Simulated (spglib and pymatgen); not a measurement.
## DyMnO3: a form to analyse

Space group Pnma (No. 62); a = 5.868 Å, b = 7.499 Å, c = 5.330 Å, α = 90.00°, β = 90.00°, γ = 90.00°

| atom | site | symmetry | x | y | z |
|---|---|---|---|---|---|
| Dy | 4c | .m. | 0.0821 | 0.2500 | 0.9808 |
| Mn | 4b | -1 | 0.0000 | 0.0000 | 0.5000 |
| O | 8d | 1 | 0.1748 | 0.5568 | 0.2012 |
| O | 4c | .m. | 0.4581 | 0.2500 | 0.1190 |

Problem. Which lines does a powder of this crystal give with Cu Kα radiation (λ = 1.54184 Å)?

Solution. Simulated powder pattern, Cu Kα, λ = 1.54184 Å (kinematic, ideal powder, no thermal factors, no anomalous dispersion; the 30 strongest lines at most, above 1 %, up to 2θ = 90°):

```json
[
 {"2θ (°)": "22.54", "d (Å)": "3.945", "I/Imax (%)": "21", "hkl": "(101)"},
 {"2θ (°)": "23.73", "d (Å)": "3.750", "I/Imax (%)": "15", "hkl": "(020)"},
 {"2θ (°)": "25.51", "d (Å)": "3.492", "I/Imax (%)": "37", "hkl": "(111)"},
 {"2θ (°)": "30.47", "d (Å)": "2.934", "I/Imax (%)": "17", "hkl": "(200)"},
 {"2θ (°)": "32.78", "d (Å)": "2.732", "I/Imax (%)": "23", "hkl": "(210)"},
 {"2θ (°)": "32.95", "d (Å)": "2.718", "I/Imax (%)": "100", "hkl": "(121)"},
 {"2θ (°)": "33.63", "d (Å)": "2.665", "I/Imax (%)": "25", "hkl": "(002)"},
 {"2θ (°)": "39.01", "d (Å)": "2.309", "I/Imax (%)": "5.3", "hkl": "(112)"},
 {"2θ (°)": "41.57", "d (Å)": "2.172", "I/Imax (%)": "12", "hkl": "(022)"},
 {"2θ (°)": "42.83", "d (Å)": "2.112", "I/Imax (%)": "12", "hkl": "(131)"},
 {"2θ (°)": "46.01", "d (Å)": "1.973", "I/Imax (%)": "14", "hkl": "(202)"},
 {"2θ (°)": "47.67", "d (Å)": "1.908", "I/Imax (%)": "22", "hkl": "(212)"},
 {"2θ (°)": "47.80", "d (Å)": "1.903", "I/Imax (%)": "13", "hkl": "(230)"},
 {"2θ (°)": "48.56", "d (Å)": "1.875", "I/Imax (%)": "14", "hkl": "(040)"},
 {"2θ (°)": "51.22", "d (Å)": "1.784", "I/Imax (%)": "25", "hkl": "(311)"},
 {"2θ (°)": "54.16", "d (Å)": "1.693", "I/Imax (%)": "4.5", "hkl": "(141)"},
 {"2θ (°)": "55.40", "d (Å)": "1.658", "I/Imax (%)": "4.4", "hkl": "(113)"},
 {"2θ (°)": "58.42", "d (Å)": "1.580", "I/Imax (%)": "6.3", "hkl": "(240)"},
 {"2θ (°)": "59.71", "d (Å)": "1.549", "I/Imax (%)": "30", "hkl": "(123)+(232)"},
 {"2θ (°)": "60.36", "d (Å)": "1.533", "I/Imax (%)": "12", "hkl": "(042)"},
 {"2θ (°)": "62.79", "d (Å)": "1.480", "I/Imax (%)": "13", "hkl": "(331)"},
 {"2θ (°)": "64.75", "d (Å)": "1.440", "I/Imax (%)": "4.3", "hkl": "(410)"},
 {"2θ (°)": "69.12", "d (Å)": "1.359", "I/Imax (%)": "6.5", "hkl": "(242)"},
 {"2θ (°)": "73.04", "d (Å)": "1.295", "I/Imax (%)": "6.6", "hkl": "(313)+(251)"},
 {"2θ (°)": "74.98", "d (Å)": "1.267", "I/Imax (%)": "5.0", "hkl": "(412)"},
 {"2θ (°)": "80.43", "d (Å)": "1.194", "I/Imax (%)": "5.3", "hkl": "(252)"},
 {"2θ (°)": "80.63", "d (Å)": "1.192", "I/Imax (%)": "8.0", "hkl": "(161)"},
 {"2θ (°)": "82.96", "d (Å)": "1.164", "I/Imax (%)": "5.0", "hkl": "(333)"},
 {"2θ (°)": "83.16", "d (Å)": "1.162", "I/Imax (%)": "6.2", "hkl": "(351)"},
 {"2θ (°)": "84.83", "d (Å)": "1.143", "I/Imax (%)": "5.0", "hkl": "(432)"}
]
```

Structure: Materials Project mp-22103, relaxed with DFT. By spglib and pymatgen, symprec 0.01 Å.
